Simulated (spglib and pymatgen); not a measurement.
```cif
data_Cd4O8
_chemical_formula_sum 'Cd4 O8'
_space_group_name_H-M_alt 'Pa-3'
_space_group_IT_number 205
_space_group_name_Hall '-P 2ac 2ab 3'
_cell_length_a 5.40472
_cell_length_b 5.40472
_cell_length_c 5.40472
_cell_angle_alpha 90.000
_cell_angle_beta 90.000
_cell_angle_gamma 90.000
loop_
_atom_site_label
_atom_site_type_symbol
_atom_site_symmetry_multiplicity
_atom_site_Wyckoff_symbol
_atom_site_fract_x
_atom_site_fract_y
_atom_site_fract_z
_atom_site_occupancy
Cd1 Cd 4 b 0.50000 0.50000 0.50000 1
O1 O 8 c 0.08032 0.08032 0.08032 1
```

Q: Which tensor components does the point group allow?

A: 
```
Property                                                                                Value
------------------------  -------------------------------------------------------------------
Point group                                                                               m-3
Centre of inversion                                                                       yes
Chiral (Sohncke) group                                                                     no
Spontaneous polarisation                                                            forbidden
Dielectric tensor                                       1 independent; non-zero ε11, ε22, ε33
Piezoelectric tensor                                                                 all zero
Elastic tensor            3 independent; non-zero C11, C12, C13, C22, C23, C33, C44, C55, C66
```

(Cartesian frame: a along x, b in the xy plane; Voigt indices.)

Coordinates from mp-2310 of the Materials Project (computed, not measured). Analysis: spglib and pymatgen, 0.01 Å.
